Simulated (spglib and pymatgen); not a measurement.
```cif
data_Fe20Lu4P12
_chemical_formula_sum 'Lu4 Fe20 P12'
_space_group_name_H-M_alt 'Pnma'
_space_group_IT_number 62
_space_group_name_Hall '-P 2ac 2n'
_cell_length_a 11.74762
_cell_length_b 3.63126
_cell_length_c 10.21478
_cell_angle_alpha 90.000
_cell_angle_beta 90.000
_cell_angle_gamma 90.000
loop_
_space_group_symop_operation_xyz
  'x, y, z'
  '-x, -y, -z'
  '-x+1/2, -y, z+1/2'
  'x+1/2, y, -z+1/2'
  'x+1/2, -y+1/2, -z+1/2'
  '-x+1/2, y+1/2, z+1/2'
  '-x, y+1/2, -z'
  'x, -y+1/2, z'
loop_
_atom_site_label
_atom_site_type_symbol
_atom_site_symmetry_multiplicity
_atom_site_Wyckoff_symbol
_atom_site_fract_x
_atom_site_fract_y
_atom_site_fract_z
_atom_site_occupancy
Lu1 Lu 4 c 0.20520 0.25000 0.91840 1
Fe1 Fe 4 c 0.01250 0.75000 0.29240 1
Fe2 Fe 4 c 0.48970 0.25000 0.40590 1
Fe3 Fe 4 c 0.17670 0.25000 0.21950 1
Fe4 Fe 4 c 0.19990 0.25000 0.62260 1
Fe5 Fe 4 c 0.43290 0.25000 0.03670 1
P1 P 4 c 0.11380 0.25000 0.42110 1
P2 P 4 c 0.37060 0.25000 0.23500 1
P3 P 4 c 0.10630 0.75000 0.10000 1
```

### Question
Do the factor-group analysis of the Γ-point phonons.

### Answer
Point group mmm, 36 atoms in the primitive cell, 108 modes. Γ = 18Ag + 9B1g + 18B2g + 9B3g + 9Au + 18B1u + 9B2u + 18B3u. Acoustic: B1u + B2u + B3u. IR active: 17B1u + 8B2u + 17B3u. Raman active: 18Ag + 9B1g + 18B2g + 9B3g. Silent: 9Au. (Labels as in phonopy's character tables, standard setting.)

Coordinates from mp-1200053 of the Materials Project (computed, not measured). Analysis: spglib and pymatgen, 0.01 Å.
